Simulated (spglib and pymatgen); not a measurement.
Space group I4mm (No. 107); a = b = 3.9070 Å, c = 10.6514 Å, α = β = γ = 90.00°

```tsv
atom	site	symmetry	x	y	z
Y	2a	4mm	0.0000	0.0000	0.9976
Mn	4b	2mm.	0.0000	0.5000	0.2541
Si	2a	4mm	0.0000	0.0000	0.3777
Ge	2a	4mm	0.0000	0.0000	0.6166
```

In the conventional cell, repeated periodically, the Y atom at (0.0000, 0.0000, 0.9976) of the first cell is removed; no atom relaxes.

Task: Give the symmetry of the changed crystal and its independent sites.

Result: Tetragonal, point group 4mm (order 8, from 8), Pearson symbol tP9. Sites in one of the equivalent settings:

Space group P4mm (No. 99); a = b = 3.907 Å, c = 10.651 Å, α = β = γ = 90.00°

```json
[
 {"atom": "Y", "site": "1b", "symmetry": "4mm", "x": "0.5000", "y": "0.5000", "z": "0.4976"},
 {"atom": "Mn", "site": "2c", "symmetry": "2mm.", "x": "0.0000", "y": "0.5000", "z": "0.2541"},
 {"atom": "Si", "site": "1a", "symmetry": "4mm", "x": "0.0000", "y": "0.0000", "z": "0.3777"},
 {"atom": "Ge", "site": "1b", "symmetry": "4mm", "x": "0.5000", "y": "0.5000", "z": "0.1166"},
 {"atom": "Mn", "site": "2c", "symmetry": "2mm.", "x": "0.0000", "y": "0.5000", "z": "0.7541"},
 {"atom": "Si", "site": "1b", "symmetry": "4mm", "x": "0.5000", "y": "0.5000", "z": "0.8777"},
 {"atom": "Ge", "site": "1a", "symmetry": "4mm", "x": "0.0000", "y": "0.0000", "z": "0.6166"}
]
```

Coordinates from mp-1216092 of the Materials Project (computed, not measured). Worked out with spglib and pymatgen to 0.01 Å.
